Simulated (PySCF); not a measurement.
Si(F)2(Br)(Me) (CH₃BrF₂Si), SMILES C[Si](F)(F)Br. Heavy atoms are numbered as in [CH3:1][Si:2]([F:3])([F:4])[Br:5]. Hydrogens are named by the atom that carries them.

Geometry optimised at PBE0-D3(BJ)/def2-SVP.

These are PySCF with HF/pcSseg-1 values and carry that method's errors.

GIAO shieldings, no solvent; atoms alike by connectivity are averaged. δ = σ(ref) − σ: ¹³C against TMS (σ = 192.6 ppm); ²⁹Si against TMS (σ = 393.8 ppm); ¹⁹F against CFCl3 (σ = 238.5 ppm); ¹H against TMS (σ = 31.99 ppm), references at their B3LYP-D3(BJ)/def2-TZVP geometries, non-relativistic (without spin–orbit terms, shifts of atoms bonded to Cl or Br come out too high).

| atoms | nucleus | count | δ (ppm) |
|---|---|---|---|
| C1 (CH3) | ¹³C | 1 | 2.2 |
| Si2 | ²⁹Si | 1 | ? |
| F3 | ¹⁹F | 2 | -99.7 |
| H on C1 | ¹H | 3 | ? |

Q: Some entries are withheld; supply them. (The exact figures need the calculation; the answer reports its results.)

A: 
- H on C1, δ (ppm): 1.01
- Si2, δ (ppm): -8.8
